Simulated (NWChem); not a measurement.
# CH₃BF₂O; SMILES COB(F)F

```xyz
8

B     -0.0332     0.5255     0.0000
F     -0.7263     1.6483     0.0000
F      1.2915     0.6096     0.0000
O     -0.6799    -0.6445     0.0000
C     -0.0187    -1.8876     0.0000
H     -0.3193    -2.4573     0.8920
H     -0.3193    -2.4573    -0.8920
H      1.0756    -1.7717     0.0000
```
Atoms are numbered in this order, from 1.

All runs: NWChem. Pople sets run with spherical d functions. Geometry: optimised at PBE0/def2-SVP. Atomic charges in e: unrestrained fits to the electrostatic potential beside Mulliken populations; buried atoms are poorly determined by the fit.

For level Hartree-Fock/6-31G*:

- ESP B1 = 1.04
- Mulliken B1 = 1.03
- Mulliken F2 = -0.39
- Mulliken F3 = -0.41
- Mulliken O4 = -0.59
- Mulliken C5 = -0.18

**Question.** What are these values for level B3LYP/def2-SVP?

**Answer.** 
* **ESP B1**: 0.88
* **Mulliken B1**: 0.19
* **Mulliken F2**: -0.10
* **Mulliken F3**: -0.13
* **Mulliken O4**: -0.22
* **Mulliken C5**: 0.17
